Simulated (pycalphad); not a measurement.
# Effect of Al content in Ti-Al

All values are pycalphad results on the COST 507 light-alloy database (1999) (1 atm), not direct measurements. The database dates from 1999; later assessments differ in places, in temperatures and in the compounds included. Amounts are mole fractions of atoms. Kinetics are ignored, which matters at the lower temperatures.

### Question
One of these alloys has its liquidus at 1697 K, its solidus at 1657 K, and holds ALTI 0.51, AL2TI 0.49 at 520 K. Which?
(A) Ti-20.06Al (wt.%)
(B) Ti-87.27Al (wt.%)
(C) Ti-47.49Al (wt.%)
(D) Ti-32.62Al (wt.%)

### Answer
C, Ti-47.49Al (wt.%). The others: Ti-20.06Al (wt.%), liquidus 1968, solidus 1956; Ti-32.62Al (wt.%), liquidus 1843, solidus 1773; Ti-87.27Al (wt.%), liquidus 1497, solidus 938

Database names, with the compositions (at.%) that they take in these runs: ALTI: Al 48-62 Ti 38-52; AL2TI: Al 67 Ti 33.
